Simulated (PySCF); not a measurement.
Gas-phase reaction: TeF₆ + O ⇌ TeF₄ + F₂O

Method: PySCF energies plus ideal-gas RRHO corrections (1 bar). † marks an energy on the PBE0/def2-TZVP geometry and frequencies. MP2 freezes the core. Open shells (unrestricted): O (multiplicity 3); the rest are closed-shell singlets. Spin-orbit splitting is ignored; it lowers the true energy and changes the entropy of O. B3LYP is the form with VWN-RPA correlation. Te: scalar-relativistic def2 core potential, no spin-orbit coupling. MP2 isn't extrapolated to the basis-set limit.

| level | ΔH°(298 K), kJ |
|---|---|
| B3LYP/def2-TZVP† | [?] |
| BLYP/def2-TZVP† | [?] |
| HF/def2-TZVP† | [?] |
| M06-2X/def2-TZVP† | 239 |
| MP2/def2-TZVPP† | 228 |
| PBE/def2-TZVP† | 87 |
| PBE0/def2-SVP† | 124 |
| r2SCAN/def2-TZVP† | 189 |
| LDA/def2-TZVP† | [?] |

### Question
Fill in the missing entries.

### Answer

- B3LYP/def2-TZVP†, ΔH°(298 K), kJ: 150
- BLYP/def2-TZVP†, ΔH°(298 K), kJ: 74
- HF/def2-TZVP†, ΔH°(298 K), kJ: 486
- LDA/def2-TZVP†, ΔH°(298 K), kJ: 51
